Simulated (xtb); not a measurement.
xtb input (GFN1-xTB):

```bash
xtb mol.xyz --gfn 1 --sp --chrg -1 --uhf 0
```
mol.xyz:
```
4

Si    -0.04102176    -0.02970692     0.85595167
Cl    -0.03541777     1.94369848    -0.17002864
Cl     1.70985171    -0.92195320    -0.18584224
Cl    -1.64065132    -0.99728075    -0.34903050
```

End of the output:

```
         :::::::::::::::::::::::::::::::::::::::::::::::::::::
         ::                     SUMMARY                     ::
         :::::::::::::::::::::::::::::::::::::::::::::::::::::
         :: total energy             -14.994726548852 Eh    ::
         :: gradient norm              0.022023695015 Eh/a0 ::
         :: HOMO-LUMO gap              4.453296617331 eV    ::
         ::.................................................::
         :: SCC energy               -15.002388966735 Eh    ::
         :: -> electrostatic           0.097944483289 Eh    ::
         :: repulsion energy           0.009858033487 Eh    ::
         :: dispersion energy         -0.002195615604 Eh    ::
         :: halogen bond corr.         0.000000000000 Eh    ::
         :: add. restraining           0.000000000000 Eh    ::
         :: total charge              -1.000000000000 e     ::
         :::::::::::::::::::::::::::::::::::::::::::::::::::::

           -------------------------------------------------
          |                Property Printout                |
           -------------------------------------------------

    * Orbital Energies and Occupations

         #    Occupation            Energy/Eh            Energy/eV
      -------------------------------------------------------------
         1        2.0000           -0.7011927             -19.0804
         2        2.0000           -0.7011927             -19.0804
         3        2.0000           -0.6975290             -18.9807
         4        2.0000           -0.3830776             -10.4241
         5        2.0000           -0.3201325              -8.7112
         6        2.0000           -0.3201325              -8.7112
         7        2.0000           -0.3115726              -8.4783
         8        2.0000           -0.3041881              -8.2774
         9        2.0000           -0.3041881              -8.2774
        10        2.0000           -0.2868177              -7.8047
        11        2.0000           -0.2868177              -7.8047
        12        2.0000           -0.2860659              -7.7843
        13        2.0000           -0.1859821              -5.0608 (HOMO)
        14                         -0.0223265              -0.6075 (LUMO)
        15                         -0.0223265              -0.6075
        16                          0.0454168               1.2359
        17                          0.1510878               4.1113
Note: The following floating-point exceptions are signalling: IEEE_DENORMAL
normal termination of xtb
        18                          0.1510878               4.1113
        19                          0.1548721               4.2143
        20                          0.1644642               4.4753
        21                          0.1644642               4.4753
        22                          0.1677351               4.5643
        23                          0.1677402               4.5644
        24                          0.1677402               4.5644
       ...                                ...                  ...
        36                          0.7502035              20.4141
      -------------------------------------------------------------
                  HL-Gap            0.1636556 Eh            4.4533 eV
             Fermi-level           -0.1041543 Eh           -2.8342 eV

  Mulliken/CM5 charges         n(s)   n(p)   n(d)
     1Si    0.21415  0.12986   1.627  1.514  0.645
     2Cl   -0.40472 -0.37662   1.924  5.479  0.002
     3Cl   -0.40472 -0.37662   1.924  5.479  0.002
     4Cl   -0.40472 -0.37662   1.924  5.479  0.002

Wiberg/Mayer (AO) data.
largest (>0.10) Wiberg bond orders for each atom

 ---------------------------------------------------------------------------
     #   Z sym  total        # sym  WBO       # sym  WBO       # sym  WBO
 ---------------------------------------------------------------------------
     1  14 Si   3.041 --     2 Cl   1.014     4 Cl   1.014     3 Cl   1.014
     2  17 Cl   1.035 --     1 Si   1.014
     3  17 Cl   1.035 --     1 Si   1.014
     4  17 Cl   1.035 --     1 Si   1.014
 ---------------------------------------------------------------------------

Topologies differ in total number of bonds
Writing topology from bond orders to xtbtopo.mol

 dipole moment from electron density (au)
     X       Y       Z
  -0.0158  -0.0115   0.3303  total (Debye):    0.841

           -------------------------------------------------
          | TOTAL ENERGY              -14.994726548852 Eh   |
          | GRADIENT NORM               0.022023695015 Eh/α |
          | HOMO-LUMO GAP               4.453296617331 eV   |
           -------------------------------------------------

------------------------------------------------------------------------
------------------------------------------------------------------------
 total:
 SCF:
```

It need not be the lowest isomer of its formula. Whether it binds its extra electron was not tested at this geometry.
